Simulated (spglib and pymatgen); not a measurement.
Simulated powder pattern, Cu Kα1, λ = 1.54056 Å (kinematic, ideal powder, no thermal factors, no anomalous dispersion; the 14 strongest lines at most, above 1 %, up to 2θ = 90°):

| 2θ (°) | I/Imax (%) |
|---|---|
| 18.07 | 3.6 |
| 29.71 | 100 |
| 34.99 | 3.3 |
| 36.60 | 1.4 |
| 42.52 | 30 |
| 46.55 | 1.9 |
| 52.73 | 41 |
| 56.20 | 1.0 |
| 61.70 | 19 |
| 69.96 | 18 |
| 77.81 | 6.2 |
| 85.43 | 22 |

Problem. Which structure gives this pattern?
(A) Ba2ScNbO6, Fm-3m (No. 225), a = b = c = 8.2883 Å, α = β = γ = 90.00°
(B) Ba2TmMoO6, Fm-3m (No. 225), a = b = c = 8.4479 Å, α = β = γ = 90.00°
(C) Ba2TmReO6, Fm-3m (No. 225), a = b = c = 8.4117 Å, α = β = γ = 90.00°
(D) Ba2TmNbO6, Fm-3m (No. 225), a = b = c = 8.4976 Å, α = β = γ = 90.00°

Solution. D, Ba2TmNbO6, Fm-3m (No. 225), a = b = c = 8.4976 Å, α = β = γ = 90.00°

Other candidates: Ba2ScNbO6, DFT-relaxed, Materials Project mp-1206644; Ba2TmReO6, DFT-relaxed, Materials Project mp-13934; Ba2TmMoO6, DFT-relaxed, Materials Project mp-1205595.

Structure: Materials Project mp-12642, relaxed with DFT. Analysis: spglib and pymatgen, 0.01 Å.
